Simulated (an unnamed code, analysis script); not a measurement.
# SrMn2P2: bilinear and biquadratic exchange by hand

One moment of SrMn2P2, with its lattice images, was turned under a lock. Fix two constants from two angles, and predict a withheld one.

Program: the unnamed code. Level of theory: PBEsol, PAW set soft_1 (files made for PBE). Results are calculated unless marked as measured.

## 1. Set-up

It takes space group P-3m1 (No. 164, trigonal). The conventional cell has a = 3.852 Å, b = 3.852 Å, c = 7.126 Å, α = 90.00°, β = 90.00°, γ = 120.00°. Nearest to Sr lie 6 P at 3.06 Å. Nearest to Mn lie 4 P at 2.27 to 2.32 Å. Nearest to P lie 4 Mn at 2.27 to 2.32 Å and 3 Sr at 3.06 Å. Farther neighbours are not listed.

As a file:

```cif
data_structure
_symmetry_space_group_name_H-M 'P-3m1'
_symmetry_Int_Tables_number 164
_cell_length_a 3.8517
_cell_length_b 3.8517
_cell_length_c 7.1257
_cell_angle_alpha 90.000
_cell_angle_beta 90.000
_cell_angle_gamma 120.000
_cell_volume 91.55
loop_
_atom_site_label
_atom_site_type_symbol
_atom_site_symmetry_multiplicity
_atom_site_Wyckoff_symbol
_atom_site_fract_x
_atom_site_fract_y
_atom_site_fract_z
_atom_site_occupancy
Sr1 Sr 1 a 0.00000 0.00000 0.00000 1
Mn1 Mn 2 d 0.66667 0.33333 0.38777 1
P1 P 2 d 0.66667 0.33333 0.70594 1
```

The cell comes from the Materials Project, a database of computed structures, and the real compound, where it exists, may take another one.

The cell of this run holds 5 atoms, 2 of them with a starting moment; values «a cell» refer to the cell of the run in question.

## 2. One of the runs

input.yaml reads:

```yaml
crystal:
  lattice:
    - [3.8517263772, 0.0, 0.0]
    - [-1.9258631886, 3.3356928911, 0.0]
    - [0.0, 0.0, 7.125747]
  atoms:
    - { symbol: Sr, position: [0.0, 0.0, 0.0] }
    - { symbol: Mn, position: [0.66666667, 0.33333333, 0.387774], spin: 2.47, spin_axis: [0.0, 0.0, 1.0] }
    - { symbol: Mn, position: [0.33333333, 0.66666667, 0.612226], spin: 2.47, spin_axis: [0.0, 0.0, -1.0] }
    - { symbol: P, position: [0.66666667, 0.33333333, 0.705941] }
    - { symbol: P, position: [0.33333333, 0.66666667, 0.294059] }
kpoints:
  mp_grid: { grid: [11, 11, 5] }
hamiltonian:
  xc: pbesol
  pseudopotentials: { kind: paw, paw: { folder: soft_1 }, xc_functional: pbe }
scf:
  occupations: { method: fermi_dirac, width: 0.05 }
  max_iter: 120
  convergence: { dr2_threshold: 1.0e-08 }
  lower_state_search: "off"
basis:
  ecutwfc: 420.0
magnetization:
  noncollinear: true
magnetic_configurations:
  lock: { kind: ray, floor_fraction: 0.25 }
  seed: rotate
  angular_fan:
    site: 2
    rotation_axis: [0, 1, 0]
    angles_deg: [0, 30, 60, 90, 135, 180]
```

On the command line:

```
dft run input.yaml --threads 4 --pin off --max-ram 8192MiB --backend cpu --events-out ev --progress --plain --runs-dir out
```

Numbers of over 12 decimals in the logs are rounded to 6 here.

The log of the run:

```text
Engine: dft, aarch64-unknown-linux-gnu
Pseudopotentials: kind: paw
Pseudopotential: Sr, paw, valence charge 10, recommended cutoff 420 eV (normal), soft_1/Sr.paw
Pseudopotential: Mn, paw, valence charge 15, recommended cutoff 420 eV (normal), soft_1/Mn.paw
Pseudopotential: P, paw, valence charge 5, recommended cutoff 420 eV (normal), soft_1/P.paw
Functional definition: PBEsol
[...]
fan2.30                  converged     -12713.1158696                   +12.359     9.58e-3       1.92e-2      0    0     1
  fan2.60                  converged     -12713.0855719                   +42.292     4.12e-5       2.80e-2      1    0     1
  fan2.90                  converged     -12713.0575885                   +70.662     9.88e-3       1.98e-2      0    0     1
  fan2.180                 converged     -12713.0410470                   +86.815    2.37e-16      4.73e-16      0    0     6
[key lines of the parts left out:]
SCF converged after 14 iterations
Magnetization: |M| = 0.0000 μB,  M = (-0.0000, -0.0000, +0.0000) μB
Free energy (F): -12713.127862 eV
Fermi energy:    10.890190 eV
```

The job ended after 38 min (4 threads of Arm Neoverse V1, shared host; peak memory 4.1 GiB; 2.6 h of CPU time).

## 3. The energies

The batch turns atom 2 of the input (counted from 0, Mn) about y, from the antiferromagnetic reference. Energies are those of the cell, corrected to the locked directions.

| angle θ (°) | E (meV) | turned moment (μB) |
| --- | --- | --- |
| 0 | 0.00 | 2.474 |
| 30 | 12.36 | 2.418 |
| 60 | 42.29 | 2.275 |
| 90 | 70.66 | 2.134 |
| 135 | ? | 1.976 |
| 180 | 86.82 | 1.932 |

Wanted: E at 135°.

## 4. Two constants

A bilinear term goes as cos θ and a biquadratic one as cos²θ, so E(θ) = A (1 − cos θ) + B sin²θ. At 180° the sine vanishes: A = E(180°)/2 = 86.82/2 = 43.410 meV. At 90°, E = A + B, so B = 70.66 − (43.410) = 27.250 meV.

| θ (°) | from A and B (meV) | computed (meV) |
| --- | --- | --- |
| 30 | 12.63 | 12.36 |
| 60 | 42.14 | 42.29 |

At 135°: 43.410 × 1.7071 + (27.250) × 0.5000 = 87.73 meV.

## 5. Results

| Property | Result |
| --- | --- |
| A | 43.4 meV |
| B | 27.2 meV |
| predicted at 135° | 87.7 meV |
| computed at 135° | 87.8 meV |

In words: The two constants predict 87.73 meV, and the batch gave 87.82 meV. |B| is 63 % of |A|, so a Heisenberg term alone is not enough. A > 0: the reference is the lower of the two collinear ends. With two magnetic atoms a cell and E = −Σ J e·e over ordered pairs, A = 2 s J_sum with s = -1 for the reference, so the couplings of one atom to all images of the other sum to -21.7 meV. Couplings of the turned atom to its own images don't enter, and spin–orbit coupling is switched off. The reference is the best of 2 collinear starts, and the real order can be another. The moment changes along the turn, so A and B also hold that change. Energies are free energies at a smearing of 0.05 eV, and with partly filled levels differences shift, at times strongly, as the smearing goes to zero. In doubt: the program's search for lower states was switched off, so a lower magnetic state than those reached may exist.

[Logs and program files are shortened in this print: banners, set-up blocks, solver, clock and traceback lines can be left out without a mark of their own.]

[Logs are printed without paths, hosts, clocks, repeated set-up lines and the standing remarks that a program may print on its own settings, such as how far it seeks lower states.]

[Hosts, paths, dates, database ids (printed as entryN), source tags and the programs' standing remarks are cut or masked in the printed files.]
